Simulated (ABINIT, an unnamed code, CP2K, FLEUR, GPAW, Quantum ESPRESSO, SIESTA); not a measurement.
## Ge3Pd (P1, 4 atoms in the cell) computed with different codes at matched settings

Self-consistent single point.

```yaml
crystal:
  lattice:
    - [4.14202, 0.00000, 0.00000]
    - [0.00000, 4.14202, 0.00000]
    - [0.00000, 0.00000, 4.14202]
  atoms:
    - { symbol: Ge, position: [0.00127, 0.49998, 0.50067] }
    - { symbol: Ge, position: [0.50090, 0.99991, 0.50202] }
    - { symbol: Ge, position: [0.50431, 0.49968, 0.00060] }
    - { symbol: Pd, position: [0.99351, 0.00042, 0.99671] }
```

All programs got the same cell, k-point mesh and kind of occupations (in the unnamed code's words: kpoints.mp_grid.grid = 5 5 5; scf.occupations.method = gaussian; scf.occupations.width = 0.02 Ry); potentials, basis and cutoffs are each program's usual ones.

```csv
code,model,pressure (GPa),largest force (eV/Å),cutoff
SIESTA,"GGA PBEsol, numerical atomic orbitals DZP, PseudoDojo PBEsol standard norm-conserving potentials (rewritten from UPF to PSML)",-1.34,0.070,grid 300 Ry
Quantum ESPRESSO,"PBEsol, PSlibrary PAW (PBE) pseudopotentials",-4.69,0.050,40 Ry
GPAW,"PBEsol, GPAW PAW datasets PBEsol (made by gpaw-setup)",-4.68,0.049,600 eV
ABINIT,"PBEsol, PAW (JTH v2.0 PBE PAW, files made for PBE)",-4.64,0.047,24 Ha
FLEUR,"PBEsol, all-electron FLAPW (FLEUR), scalar-relativistic valence",–,0.050,Kmax 4 1/bohr
CP2K,"PBEsol, GPW, TZVP-MOLOPT-SR-GTH basis, GTH-PBE potentials (GTH_POTENTIALS)",-1.68,0.057,grid 500 Ry
unnamed code,"PBEsol, PAW files made with PBE",-4.65,0.048,30.9 Ry
```

Size of the force on each atom (eV/Å): Sizes of forces hide their directions.

```tsv
code	Ge1	Ge2	Ge3	Pd4
SIESTA	0.070	0.027	0.052	0.005
Quantum ESPRESSO	0.050	0.015	0.032	0.021
GPAW	0.049	0.012	0.030	0.024
ABINIT	0.047	0.011	0.028	0.033
FLEUR	0.050	0.015	0.032	0.022
CP2K	0.057	0.027	0.045	0.001
unnamed code	0.048	0.011	0.028	0.029
```

A dash marks a value that a program does not give, or that is left out as unsure.

The spread over the programs that give each value: pressure within 3.35 GPa; largest force within 0.023 eV/Å.

The starting cell comes from a database of computed structures (which also holds hypothetical and non-ambient phases and stackings), without a prior relaxation at this level. Its atoms were displaced at random from the sites of space group no. 221. On the unnamed code's run: Spin polarisation is off. In the base run, with a pressure of about -5 GPa the cell is away from its equilibrium volume at this level.

Problem. Why do the programs differ, and what cannot be compared?

Solution. Differences of this kind can come from the potentials, where these differ, and from what each basis and cutoff leave unconverged. The valence holds different numbers of electrons (SIESTA 60, Quantum ESPRESSO 22, GPAW 28, ABINIT 60, FLEUR 58, CP2K 30, the unnamed code 60). The zero of total energies and Fermi levels follows the potentials and each program's conventions, so they are not compared here. SIESTA and CP2K use small atom-centred bases, whose incompleteness enters pressures, forces and empty levels differently from a plane-wave cutoff. FLEUR treats all electrons, but the usual bases taken here (sphere radii, linearisation, local orbitals, empty states) were not tested for convergence, so the values are no reference for the others. The unnamed code's pressure is given at a fixed set of plane waves, as the other plane-wave codes print theirs; with its correction for the finite basis it is -4.61 GPa. The unnamed code's smearing width was typed in Ry to four decimals, so it matches the others to a few per cent. In the pressure, SIESTA (by 3.32) and CP2K (by 2.98) lie more than 1 GPa from the median of the plane-wave programs.

Left out of this page: Elk (not drawn, or without a comparable value).

Keys are those of the unnamed code.
